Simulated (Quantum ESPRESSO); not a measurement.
# Quadrupole interaction in ZnO

```xyz
8
Lattice="5.5176 0.0000 0.0000 0.0000 5.5176 0.0000 0.0000 0.0000 3.2588" Properties=species:S:1:pos:R:3 pbc="T T T"
Zn     1.0040     1.0040     1.6294
Zn     4.5135     4.5135     1.6294
Zn     1.7548     3.7628     0.0000
Zn     3.7628     1.7548     0.0000
O      4.5092     1.0083     1.6294
O      1.0083     4.5092     1.6294
O      1.7504     1.7504     0.0000
O      3.7671     3.7671     0.0000
```
Geometry: a computed entry of the Materials Project; it was not checked against measured cells. It is ZnO in P4₂/mnm; whether this form has been observed was not checked. Stability against distortions was not tested.

Principal values are ordered |Vxx| ≤ |Vyy| ≤ |Vzz|, η = (Vxx − Vyy)/Vzz, and C_Q = eQVzz/h is given by its size. Cores are frozen. Against all-electron runs on small test molecules, this scheme's |Vzz| missed by +4 % on Zn, −2 to +6 % on O. Static lattice: thermal averaging is not included.

Quadrupole moments taken as inputs (sizes, barn, from the tables of PySCF and pymatgen): ⁶⁷Zn 0.15, ¹⁷O 0.0256.

Q: What do the calculations give at each independent site (field gradients by the PAW reconstruction of the field gradient on a scalar-relativistic PBE ground state (a modified build of Quantum ESPRESSO, JTH datasets), 22.5 Ha, k-mesh 4×4×7 through Γ)?

A: 
```
site                   site symmetry  Vzz (10²¹ V/m²)   η_Q  ∣C_Q∣ (MHz)
---------------------  -------------  ---------------  ----  -----------
Zn (atoms 1, 2, 3, 4)            m2m             4.53  0.16  16.4 (⁶⁷Zn)
O (atoms 5, 6, 7, 8)             m2m            -1.59  0.54   0.99 (¹⁷O)
```
